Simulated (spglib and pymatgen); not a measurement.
Simulated powder pattern, Cu Kα1, λ = 1.54056 Å (kinematic, ideal powder, no thermal factors, no anomalous dispersion; the 14 strongest lines at most, above 1 %, up to 2θ = 90°):

```csv
2θ (°),I/Imax (%)
17.54,21
25.72,72
28.38,61
28.55,100
30.30,65
30.77,60
34.94,34
40.03,24
42.35,56
45.61,20
47.24,18
49.22,19
52.01,31
56.03,20
```

Q: To which candidate does the pattern belong?
(A) RbMgPO4, Pna2₁ (No. 33), a = 8.7970 Å, b = 9.2949 Å, c = 5.3862 Å, α = β = γ = 90.00°
(B) RbBePO4, Pna2₁ (No. 33), a = 8.6500 Å, b = 8.7391 Å, c = 5.0625 Å, α = β = γ = 90.00°
(C) RbMgPO4, Pnma (No. 62), a = 8.9202 Å, b = 5.5167 Å, c = 9.9271 Å, α = β = γ = 90.00°
(D) RbBaPO4, Pnma (No. 62), a = 7.9499 Å, b = 5.8059 Å, c = 10.2622 Å, α = β = γ = 90.00°

A: D, RbBaPO4, Pnma (No. 62), a = 7.9499 Å, b = 5.8059 Å, c = 10.2622 Å, α = β = γ = 90.00°

Other candidates: RbBePO4, DFT-relaxed, Materials Project mp-1209324; RbMgPO4, DFT-relaxed, Materials Project mp-1193749; RbMgPO4, DFT-relaxed, Materials Project mp-975103.

Coordinates from mp-17832 of the Materials Project (computed, not measured). Analysis: spglib and pymatgen, 0.01 Å.
